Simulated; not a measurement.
The program is run on NiF₃ (R-3c, 8 atoms in the cell), and the run fails. The aim is a self-consistent single point with DFT, PBEsol, plane waves, default PAW files made with PBE.

Cell that was meant: a = 5.0265 Å, b = 5.0265 Å, c = 5.0265 Å, α = 55.64°, β = 55.64°, γ = 55.64°.

Part of the input:

Input for the program:
```yaml
  spin_polarized: true
scf:
  occupations: { method: fermi_dirac, width: 0.1 }
  max_iter: 4
output:
  forces: true
  eigenvalues: true
```

Output (repeated stretches shortened):

```
SCF iter   1: F=—  HF=-16416.367613 eV  |F-HF|=—  |Δ(HF+E_count)|=         —  Δρ=3.37e-1 (↑1.08e-1 ↓3.37e-1)  dr2=1.04e2  dr2_m=1.44e1  M=0.242 μB ∫|m|=0.276 μB  β_m=0.30  ethr=3.10e-3  ⟨swp⟩=5.7  Hψ=12531  notcnv=0  defer=78
Mixer restart at iter 1: flushing history
all-band conjugate gradients solve this SCF's bands
preconditioner: auto → Kerker (q_TF=auto, 2.713 Å⁻¹)
   [... lines left out ...]
SCF iter   3: F=—  HF=-16408.956185 eV  |F-HF|=—  |Δ(HF+E_count)|=    1.24e0  Δρ=5.74e-2 (↑3.26e-2 ↓5.74e-2)  dr2=2.93e0  dr2_m=8.73e-1  M=1.527 μB ∫|m|=1.536 μB  β_m=0.50  ethr=3.10e-3  ⟨swp⟩=6.6  Hψ=22195  notcnv=0
SCF iter   4: F=—  HF=-16408.227043 eV  |F-HF|=—  |Δ(HF+E_count)|=   7.29e-1  Δρ=2.34e-2 (↑1.22e-2 ↓2.34e-2)  dr2=4.01e-1  dr2_m=8.80e-2  M=1.920 μB ∫|m|=1.947 μB  β_m=0.75  ethr=3.10e-3  ⟨swp⟩=7.0  Hψ=22593  notcnv=0
Error: did not converge after 4 iterations: dr2 = 4.01e-1 (threshold 1.00e-7), under the density mixer `msr1`, which `scf.mixing.algorithm: auto` chose by the deck's other keys (type `scf.mixing.algorithm: msr1` to keep it); raise `scf.max_iter`, which need not help a stalled SCF, or adjust the mixing (`scf.mixing`) or, under a smearing, its width (`scf.occupations.width`, in either direction: another width is another result); this SCF holds its density and magnetisation to the symmetry operations that it keeps, and cannot end on a state that breaks one of them: if the state sought breaks one, re-run with `crystal.symmetry.detect: false`, without `crystal.symmetry.time_reversal: [...]
```

**Question.** What is wrong, and how is it fixed?

**Answer.** The fault is an iteration limit that is too low. The loop is cut before its threshold is met, so whatever is printed at the end is not self-consistent. To fix it, raise the limit, or leave it to the default. The run ended unconverged after 4 iterations.

The sound input it was made from differs as follows (other fixes are possible):
```diff
-  max_iter: 4
```

With that input, the run converged in 12 iterations: free energy E − TS (on the zero of these files) -16408.3742 eV; Fermi level (on the code's own zero) 5.83 eV; pressure 7.86 GPa; largest force (vector length) 0.301 eV/Å; size of the cell's spin moment 1.99 μB (DFT, PBEsol, plane waves, default PAW files made with PBE).

On the sound input: the starting cell comes from a database of computed structures (which also holds hypothetical and non-ambient phases and stackings), without a prior relaxation at this level. Its lattice was rescaled by a random factor within 2.5 % of one. The magnetic order is the one reached from the typed start; others were not searched systematically. With a pressure of about 8 GPa the cell is away from its equilibrium volume at this level. The program's pressure includes its estimate of the finite-basis (Pulay) stress. Without the estimate this run gives 6.79 GPa.
